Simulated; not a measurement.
**Whose spectrum is this?**

Method: PBE, independent particles, without spin-orbit coupling, line width 0.1 eV (Gaussian); metals get a typed carrier damping. The response is along the first axis of the cell.

E (eV), absorbance (%) and a bar:
```
     0.00       0.00 
     0.50       0.00 
     1.00       0.00 
     1.50       0.00 
     2.00       0.00 
     2.50       0.00 
     3.00       3.01 #####
     3.50       5.23 #########
     4.00       4.16 #######
     4.50      11.16 ####################
     5.00       8.21 ##############
     5.50       9.51 #################
     6.00      15.04 ##########################
     6.50      13.14 #######################
     7.00      17.11 ##############################
     7.50       9.46 #################
     8.00      15.81 ############################
     8.50       4.13 #######
     9.00       3.70 ######
     9.50       3.23 ######
    10.00       2.70 #####
    10.50       1.44 ###
    11.00       1.12 ##
    11.50       1.05 ##
    12.00       1.07 ##
```

Problem. To which candidate does it belong?
A. H2RuO2 sheet (P-3m1)
B. SnPbO2 sheet (Pm)
C. TiO2 sheet (P-3m1)

Solution. C. TiO2 sheet (P-3m1): least direct gap 2.89 eV, static polarisability 2.30 Å, strongest peak along the first axis at 7.16 eV. The others: SnPbO2 sheet (Pm), least direct gap 2.29 eV, static polarisability 2.39 Å, strongest peak along the first axis at 3.55 eV; H2RuO2 sheet (P-3m1), least direct gap 0.73 eV, static polarisability 2.44 Å, strongest peak along the first axis at 6.56 eV.

Cells made by substitution are models, which may or may not match a known phase.

Measured cost of this study's runs, whether or not they are used above (PBE, cutoff 420 eV), on shared hosts:

| run | formula | atoms | k-mesh | dense mesh | hardware | wall time |
| --- | --- | --- | --- | --- | --- | --- |
| cell relaxation | TiO2 | 3 | 11×11×1 | – | 4 threads of Intel Xeon Platinum 8488C (Sapphire Rapids) | 17 s |
| SCF and bands | TiO2 | 3 | 10×10×1 | – | 4 threads of Intel Xeon Platinum 8488C (Sapphire Rapids) | 2.4 s |
| SCF and optical response | TiO2 | 3 | 10×10×1 | 18×18×1 | 4 threads of Intel Xeon Platinum 8488C (Sapphire Rapids) | 17 s |
| cell relaxation | SnPbO2 | 4 | 6×8×1 | – | 4 threads of Intel Xeon Platinum 8488C (Sapphire Rapids) | 63 s |
| SCF and bands | SnPbO2 | 4 | 7×8×1 | – | 4 threads of Intel Xeon Platinum 8488C (Sapphire Rapids) | 13 s |
| SCF and optical response | SnPbO2 | 4 | 7×8×1 | 12×14×1 | 4 threads of Intel Xeon Platinum 8488C (Sapphire Rapids) | 1.7 min |
| cell relaxation | H2RuO2 | 5 | 9×9×1 | – | 4 threads of AMD EPYC 9R45 (Zen 5) | 2.3 s |
| SCF and bands | H2RuO2 | 5 | 9×9×1 | – | 4 threads of AMD EPYC 9R45 (Zen 5) | 0.75 s |
| SCF and optical response | H2RuO2 | 5 | 9×9×1 | 12×12×1 | 4 threads of AMD EPYC 9R45 (Zen 5) | 4.7 s |

[Logs are printed without paths, hosts, clocks, repeated set-up lines and the standing remarks that a program may print on its own settings, such as how far it seeks lower states.]
